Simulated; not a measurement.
BeGe2H6, SMILES [Be]([GeH3])[GeH3].

Geometry: PBE-D3(BJ)/def2-SVP. The structure was generated by enumeration; whether it is a known compound was not checked.

Two levels are set side by side: PBE/def2-SVPD and PBE0/def2-SVPD. Energy differences of separate SCF runs at the same geometry; the states with an electron removed or added have multiplicity 2 and 2. Differences are taken from unrounded values.

```json
[
 {"quantity": "vertical ionisation energy (eV)", "PBE0": "9.45", "PBE": "9.21", "PBE minus PBE0": "-0.24"},
 {"quantity": "vertical electron affinity (eV)", "PBE0": "0.41", "PBE": "0.44", "PBE minus PBE0": "0.03"},
 {"quantity": "vertical singlet–triplet gap (eV)", "PBE0": "3.69", "PBE": "3.48", "PBE minus PBE0": "-0.21"}
]
```
